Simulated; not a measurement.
**Quick settings and what they miss: Al₂Ru (P1, 3 atoms in the cell)**

Self-consistent single point.

```yaml
crystal:
  lattice:
    - [-1.56042, 1.56042, 4.22180]
    - [1.56042, -1.56042, 4.22180]
    - [1.56042, 1.56042, -4.22180]
  atoms:
    - { symbol: Al, position: [0.65158, 0.65578, 0.00420] }
    - { symbol: Al, position: [0.34223, 0.32423, 0.98506] }
    - { symbol: Ru, position: [0.00619, 0.01998, 0.01074] }
```

Computed with PBEsol, default PAW files made with PBE (plane waves).

Base settings: basis.ecutwfc = 30.9 Ry; kpoints.mp_grid.grid = 9 9 12; hamiltonian.xc = pbesol; hamiltonian.pseudopotentials = {kind: paw} (the program's default PAW files); scf.occupations.method = cold; scf.occupations.width = 0.0037 Ry.

Tight run (finer mesh or higher cutoff; not a proven limit): basis.ecutwfc: 30.9 Ry → 43.4 Ry; kpoints.mp_grid.grid: 9 9 12 → 13 13 17; scf.convergence.dr2_threshold: default (1e-07 eV) → 1e-09 eV. It gave Fermi level (on the code's own zero) 14.07 eV; pressure 1.35 GPa; largest force (vector length) 1.000 eV/Å.

Quick runs, as changes from the base:
- A: the base itself
- B: basis.ecutwfc: 30.9 Ry → 15.4 Ry; kpoints.mp_grid.grid: 9 9 12 → 2 2 2; hamiltonian.xc: pbesol → lda; kpoints.mp_grid.shift: default → 0.5 0.5 0.5 [LDA (PW92)]
- C: basis.ecutwfc: 30.9 Ry → 15.4 Ry; kpoints.mp_grid.grid: 9 9 12 → 8 8 8; scf.occupations.method: cold → gaussian; scf.occupations.width: 0.0037 Ry → 0.0367 Ry; kpoints.mp_grid.shift: default → 0.5 0.5 0.5
- D: basis.ecutwfc: 30.9 Ry → 18.4 Ry; kpoints.mp_grid.grid: 9 9 12 → 1 1 1; hamiltonian.xc: pbesol → lda; scf.occupations.method: cold → gaussian; scf.occupations.width: 0.0037 Ry → 0.0147 Ry [LDA (PW92)]
- E: basis.ecutwfc: 30.9 Ry → 24.6 Ry; kpoints.mp_grid.grid: 9 9 12 → 6 6 6; hamiltonian.xc: pbesol → lda; scf.occupations.method: cold → methfessel_paxton; scf.occupations.width: 0.0037 Ry → 0.0367 Ry; scf.convergence.dr2_threshold: default (1e-07 eV) → 0.0001 eV [LDA (PW92)]
- F: basis.ecutwfc: 30.9 Ry → 18.4 Ry; kpoints.mp_grid.grid: 9 9 12 → 3 3 3; scf.occupations.width: 0.0037 Ry → 0.01 Ry

Energies are extrapolated to zero smearing width, which holds to low order in the width alone.

Dashes: energy of B, D, E, another energy zero.

† marks runs with another functional, U, potentials or spin treatment: their distance from the tight run is not a convergence error alone.

The count of work is k-points × plane waves × bands × iterations; it is no time. 

Pressures in the table are the program's without its Pulay estimate, at a fixed set of plane waves; the tight run's value above holds the estimate.

The starting cell comes from a database of computed structures (which also holds hypothetical and non-ambient phases and stackings), without a prior relaxation at this level. Its atoms were displaced at random from the sites of space group no. 139. Spin polarisation is off.

| run | energy less tight (meV/atom) | pressure less tight (GPa) | largest miss in a force vector (eV/Å) | count of work / tight |
|---|---|---|---|---|
| A | 0.5 | -0.03 | 0.003 | 0.20 |
| B† | – | -125.33 | 0.388 | 0.0019 |
| C | 2337.0 | -127.09 | 0.569 | 0.039 |
| D† | – | -43.89 | 4.172 | 0.00021 |
| E† | – | -6.44 | 0.114 | 0.024 |
| F | 594.1 | -40.94 | 0.099 | 0.0030 |

Among the runs at the tight run's level, the energy misses run from 0.5 to 2337.0 meV/atom.

Keys are those of the program.
